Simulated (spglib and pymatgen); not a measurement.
```cif
data_Mg2Ni4Tb4
_chemical_formula_sum 'Tb4 Mg2 Ni4'
_space_group_name_H-M_alt 'P4/mbm'
_space_group_IT_number 127
_space_group_name_Hall '-P 4 2ab'
_cell_length_a 7.35044
_cell_length_b 7.35044
_cell_length_c 3.71146
_cell_angle_alpha 90.000
_cell_angle_beta 90.000
_cell_angle_gamma 90.000
loop_
_atom_site_label
_atom_site_type_symbol
_atom_site_symmetry_multiplicity
_atom_site_Wyckoff_symbol
_atom_site_fract_x
_atom_site_fract_y
_atom_site_fract_z
_atom_site_occupancy
Tb1 Tb 4 h 0.17309 0.32691 0.50000 1
Mg1 Mg 2 a 0.00000 0.00000 0.00000 1
Ni1 Ni 4 g 0.38261 0.11739 0.00000 1
```

**Question.** Compute the powder pattern for Cu Kα radiation (λ = 1.54184 Å).

**Answer.** Simulated powder pattern, Cu Kα, λ = 1.54184 Å (kinematic, ideal powder, no thermal factors, no anomalous dispersion; the 30 strongest lines at most, above 1 %, up to 2θ = 90°):

| 2θ (°) | I/Imax (%) | hkl |
|---|---|---|
| 17.06 | 21 | (110) |
| 23.98 | 8.9 | (001) |
| 24.22 | 14 | (200) |
| 27.13 | 22 | (210) |
| 34.34 | 28 | (201) |
| 34.51 | 4.8 | (220) |
| 36.51 | 100 | (211) |
| 38.74 | 22 | (310) |
| 44.44 | 5.1 | (320) |
| 49.09 | 12 | (002) |
| 49.61 | 4.6 | (400) |
| 51.24 | 15 | (410) |
| 52.84 | 9.5 | (330) |
| 55.47 | 3.0 | (202) |
| 56.99 | 5.9 | (212) |
| 57.34 | 16 | (411) |
| 58.82 | 11 | (331) |
| 64.22 | 9.6 | (312) |
| 68.36 | 2.6 | (322) |
| 70.02 | 5.8 | (511) |
| 72.37 | 2.9 | (402) |
| 73.69 | 9.8 | (412) |
| 74.00 | 8.3 | (521) |
| 75.00 | 6.7 | (332) |
| 80.46 | 6.1 | (531) |
| 83.01 | 4.7 | (601) |
| 83.49 | 8.9 | (213) |
| 84.38 | 2.5 | (540) |
| 88.07 | 3.2 | (621) |
| 89.33 | 3.6 | (541) |

Coordinates from mp-1206554 of the Materials Project (computed, not measured). Worked out with spglib and pymatgen to 0.01 Å.
